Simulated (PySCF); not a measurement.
Gas-phase reaction: WO2Cl2 + Cl2 + N = WOCl4 + NO

Method: PySCF energies plus ideal-gas RRHO corrections (1 bar). † marks an energy on the PBE0/def2-TZVP geometry and frequencies; other levels use their own. MP2 freezes the core. Open shells (unrestricted): N (multiplicity 4), NO (multiplicity 2); the rest are closed-shell singlets. Spin-orbit splitting is ignored; it lowers the true energy and changes the entropy of NO. B3LYP is the form with VWN-RPA correlation. W: scalar-relativistic def2 core potential, no spin-orbit coupling. MP2 isn't extrapolated to the basis-set limit.

| level | ΔH°(298 K), kJ |
|---|---|
| B3LYP/def2-TZVP† | ? |
| BLYP/def2-TZVP† | -369 |
| HF/def2-TZVP† | ? |
| MP2/def2-SVP† | ? |
| MP2/def2-TZVPP† | -337 |
| PBE/def2-SVP | -436 |
| PBE0/def2-QZVP† | ? |
| PBE0/def2-TZVP | -369 |
| ωB97M-V/def2-TZVP† | -367 |

Problem. Some entries are withheld; supply them.

Solution. 
- B3LYP/def2-TZVP†, ΔH°(298 K), kJ: -356
- HF/def2-TZVP†, ΔH°(298 K), kJ: -157
- MP2/def2-SVP†, ΔH°(298 K), kJ: -332
- PBE0/def2-QZVP†, ΔH°(298 K), kJ: -366
